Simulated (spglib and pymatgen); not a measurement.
Space group Cmcm (No. 63); a = 4.279 Å, b = 17.683 Å, c = 4.161 Å, α = 90.00°, β = 90.00°, γ = 90.00°

```json
[
 {"atom": "La", "site": "4c", "symmetry": "m2m", "x": "0.0000", "y": "0.0999", "z": "0.2500"},
 {"atom": "Mn", "site": "4c", "symmetry": "m2m", "x": "0.0000", "y": "0.2493", "z": "0.7500"},
 {"atom": "Si", "site": "4c", "symmetry": "m2m", "x": "0.0000", "y": "0.3265", "z": "0.2500"},
 {"atom": "Si", "site": "4c", "symmetry": "m2m", "x": "0.0000", "y": "0.4653", "z": "0.2500"}
]
```

**Question.** Which reflections appear in the electron diffraction pattern down [1 -1 0]?

**Answer.** one of each Friedel pair, out to 0.87 1/Å (kinematic intensities, thin crystal, no double diffraction; above 0.5 % of the strongest):

| hkl | g (1/Å) | d (Å) | I (%) |
|---|---|---|---|
| 110 | 0.240 | 4.159 | 4.6 |
| 111 | 0.340 | 2.942 | 9.6 |
| 1 1 -1 | 0.340 | 2.942 | 9.6 |
| 002 | 0.481 | 2.080 | 100 |
| 112 | 0.537 | 1.861 | 1.7 |
| 1 1 -2 | 0.537 | 1.861 | 1.7 |
| 221 | 0.538 | 1.860 | 4.6 |
| 2 2 -1 | 0.538 | 1.860 | 4.6 |
| 330 | 0.721 | 1.386 | 0.6 |
| 113 | 0.760 | 1.316 | 1.2 |
| 1 1 -3 | 0.760 | 1.316 | 1.2 |
| 331 | 0.760 | 1.315 | 20 |
| 3 3 -1 | 0.760 | 1.315 | 20 |
| 223 | 0.867 | 1.154 | 1.8 |
| 2 2 -3 | 0.867 | 1.154 | 1.8 |

Structure: Materials Project mp-3213, relaxed with DFT. (spglib and pymatgen; tolerance 0.01 Å.)
